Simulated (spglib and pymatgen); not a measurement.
# CuSe2 in Pnnm

Space group Pnnm (No. 58); a = 5.026 Å, b = 6.164 Å, c = 3.781 Å, α = 90.00°, β = 90.00°, γ = 90.00°

| atom | site | symmetry | x | y | z |
|---|---|---|---|---|---|
| Cu | 2a | ..2/m | 0.0000 | 0.0000 | 0.0000 |
| Se | 4g | ..m | 0.1855 | 0.3860 | 0.0000 |

### Question
What layers does a cut along (100) meet, and what is the surface unit cell?

### Answer
Surface mesh 3.781 Å × 6.164 Å, angle 90.0°, area 23.31 Å². The stacking repeats (up to a lateral shift) every 5.026 Å. Layers (atoms within 0.1 Å grouped), per mesh:

```json
[
 {"layer": "1", "height (Å)": "0.00", "atoms": "Cu", "gap to next (Å)": "0.93"},
 {"layer": "2", "height (Å)": "0.93", "atoms": "Se", "gap to next (Å)": "0.65"},
 {"layer": "3", "height (Å)": "1.58", "atoms": "Se", "gap to next (Å)": "0.93"},
 {"layer": "4", "height (Å)": "2.51", "atoms": "Cu", "gap to next (Å)": "0.93"},
 {"layer": "5", "height (Å)": "3.45", "atoms": "Se", "gap to next (Å)": "0.65"},
 {"layer": "6", "height (Å)": "4.09", "atoms": "Se", "gap to next (Å)": "0.93"}
]
```

Coordinates from mp-2000 of the Materials Project (computed, not measured). (spglib and pymatgen; tolerance 0.01 Å.)
